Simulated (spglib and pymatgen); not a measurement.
CaPbO3 structure problem

The cell below is in an arbitrary setting: basis, origin, orientation and order of atoms are not standard.

```
CELL_PARAMETERS angstrom
     -0.49348     5.21748     8.63477
      2.23537    -7.13922    -3.30428
      5.20071     2.06963    -0.95333
ATOMIC_POSITIONS crystal
  Ca 0.86281 0.14514 0.54845
  Ca 0.36281 0.64514 0.08443
  Ca 0.98423 0.76656 0.58443
  Ca 0.48423 0.26656 0.04845
  O  0.72825 0.69462 0.75643
  O  0.61879 0.71708 0.25643
  O  0.11879 0.58516 0.37645
  O  0.36349 0.14582 0.44021
  O  0.22825 0.82654 0.87645
  O  0.11879 0.21708 0.37645
  O  0.22825 0.19462 0.87645
  O  0.48355 0.76588 0.69267
  O  0.98355 0.26588 0.94021
  O  0.61879 0.08516 0.25643
  O  0.86349 0.64582 0.19267
  O  0.72825 0.32654 0.75643
  Pb 0.42352 0.45585 0.56644
  Pb 0.92352 0.95585 0.06644
  Pb 0.92352 0.45585 0.06644
  Pb 0.42352 0.95585 0.56644
```

**Question.** Determine the space group and list the independent atoms.

**Answer.** Orthorhombic, point group mmm, Pearson symbol oP20; the primitive cell holds 20 atoms. Sites, in one of the equivalent choices of origin:

Space group Pnma (No. 62); a = 5.928 Å, b = 8.178 Å, c = 5.678 Å, α = β = γ = 90.00°

```tsv
atom	site	symmetry	x	y	z
Ca	4c	.m.	0.0607	0.2500	0.9820
Pb	4b	-1	0.0000	0.0000	0.5000
O	8d	1	0.1953	0.5660	0.1900
O	4c	.m.	0.4400	0.2500	0.1262
```

Structure: Materials Project mp-20079, relaxed with DFT. Worked out with spglib and pymatgen to 0.01 Å.
